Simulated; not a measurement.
Surface: alpha-Al2O3(0001), fully hydroxylated, (sqrt3 x sqrt3)R30 cell, 3 oxygen layers, lowest OH layer fixed; cell 8.3 x 8.3 Å at 120°; about 4 Å thick over its heavy atoms, 18 atoms held. Calculation: PBE-D3(BJ) (plane waves to 420 eV, PAW). Sampling: 1x1x1 k points. The slab states were run without spin polarisation. Results hold for this slab, coverage and mesh. Energies are static: no zero-point or thermal part. Relaxed states are local minima reached from one prepared geometry each.

One H2S a cell is brought to alpha-Al2O3(0001). Relaxed result near the molecule:

```
atom    x (Å)  y (Å)  z (Å)
-----  ------  -----  -----
O(0)    0.771  1.286  6.179
O(1)   -1.669  2.809  6.198
O(5)   -1.565  0.039  6.172
O(7)   -4.003  1.288  6.196
Al(9)  -2.429  1.389  5.296
H(48)   0.842  0.952  7.082
H(49)  -0.690  2.760  6.146
H(51)  -3.583  4.403  7.049
H(53)  -1.386  0.287  7.098
H(54)  -1.431  4.794  6.982
S(b0)  -1.350  1.566  9.141
H(b1)  -0.125  2.135  9.203
H(b2)  -1.658  2.259  7.985
```

Q: What is the adsorption energy against the free H2S and the slab before, and how much of it is dispersion?

A: -0.47 eV (negative: bound); the D3 term gives -0.25 eV of it. Hydrogen-bond contacts: H(b2)...O(1) 1.87 Å.
